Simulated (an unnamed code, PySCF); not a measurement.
Gas-phase reaction (SMILES): C=C(F)C(F)(F)F + 7 [H][H] (H2) -> 3 C (CH4) + 4 F (HF); energy of full hydrogenation.

Each molecule is optimised on its own at B3LYP-D3(BJ)/def2-TZVP (unnamed code), one conformer each, not searched for the lowest. Correlated levels leave the core frozen unless marked. Spin-orbit coupling is left out. No relativistic terms. Basis-set limits of correlation are two-point, X^-3; Hartree-Fock from the larger set. Thermal terms are rigid-rotor harmonic-oscillator values from B3LYP-D3(BJ) frequencies (PySCF) at 298.15 K and 1 atm. 1 Eh = 627.5095 kcal/mol.

| species | E, CCSD(T)/CBS(cc-pVTZ,cc-pVQZ) (unnamed code) (Eh) | E, PBE/def2-TZVPD (unnamed code) (Eh) | H - E (Eh) | G - E (Eh) |
|---|---|---|---|---|
| C=C(F)C(F)(F)F | -514.47969 | -514.58243 | 0.05647 | 0.01839 |
| [H][H] (H2) | -1.17450 | -1.16589 | 0.01336 | -0.00144 |
| C (CH4) | -40.45816 | -40.46301 | 0.04840 | 0.02728 |
| F (HF) | -100.39146 | -100.39521 | 0.01259 | -0.00713 |

Task: Work out ΔE and ΔH, ΔG, ΔS and the equilibrium constant at 298.15 K at the first level, then ΔH at the second.

Result: 
1. ΔE = [3×(-40.45816) + 4×(-100.39146)] - [(-514.47969) + 7×(-1.17450)] = -0.23913 Eh = -150.1 kcal/mol at CCSD(T)/CBS(cc-pVTZ,cc-pVQZ).
2. The terms H - E add up to 0.04557 Eh, so ΔH = (-0.23913 + (0.04557))×627.5095 = -121.5 kcal/mol.
3. The terms G - E add up to 0.04501 Eh, so ΔG = -121.8 kcal/mol, and ΔS = (0.04557 - (0.04501))×627509.5/298.15 = 1.2 cal/(mol K).
4. log10 K = -ΔG/(RT ln 10) = 89.3, with RT ln 10 = 1.3642 kcal/mol.
5. At PBE/def2-TZVPD the same steps give ΔE = -141.9 and ΔH = -113.4 kcal/mol, a shift of +8.1 from the first level.
6. These values are not checked against measurement here, since the tables used lack a sound gas-phase enthalpy of formation for at least one species.
